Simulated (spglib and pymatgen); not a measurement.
**Si₃Bi₂O₉: a form to analyse**

```xyz
28
Lattice="6.8063 0.0000 0.0000 -3.4031 5.8944 0.0000 0.0000 0.0000 9.5226" Properties=species:S:1:pos:R:3 pbc="T T T"
Si     1.6901     0.3781     2.3807
Si     1.7131     5.5164     7.1420
Si     0.5176     1.6527     7.1420
Si     2.8855     4.2417     2.3807
Si     5.6338     1.2746     2.3807
Si    -2.2307     4.6198     7.1420
Bi     0.0000     3.9296     0.2682
Bi     3.4031     1.9648     9.2544
Bi     3.4031     1.9648     5.0295
Bi     0.0000     3.9296     4.4931
O      1.4952     0.3259     7.1420
O      1.9080     5.5685     2.3807
O      0.4653     1.4578     2.3807
O      2.9378     4.4366     7.1420
O      5.7765     1.1319     7.1420
O     -2.3733     4.7625     2.3807
O      5.1350     2.0070     1.0328
O     -1.7318     3.8874     8.4898
O      0.8294     5.4505     5.7941
O      2.5738     0.4439     3.7285
O      2.5007     3.4435     1.0328
O      0.9024     2.4509     8.4898
O     -1.7318     3.8874     5.7941
O      5.1350     2.0070     3.7285
O      2.5738     0.4439     1.0328
O      0.8294     5.4505     8.4898
O      0.9024     2.4509     5.7941
O      2.5007     3.4435     3.7285
```

Determine the space group and list the independent atoms.

Hexagonal, point group 6/m, Pearson symbol hP28; the primitive cell holds 28 atoms. Sites, in one of the equivalent choices of origin:

Space group P6₃/m (No. 176); a = b = 6.8063 Å, c = 9.5226 Å, α = β = 90.00°, γ = 120.00°

| atom | site | symmetry | x | y | z |
|---|---|---|---|---|---|
| Si | 6h | m.. | 0.2804 | 0.0641 | 0.2500 |
| Bi | 4f | 3.. | 0.3333 | 0.6667 | 0.0282 |
| O | 6h | m.. | 0.1920 | 0.2473 | 0.2500 |
| O | 12i | 1 | 0.4158 | 0.0753 | 0.1085 |

Coordinates from mp-558672 of the Materials Project (computed, not measured). (spglib and pymatgen; tolerance 0.01 Å.)
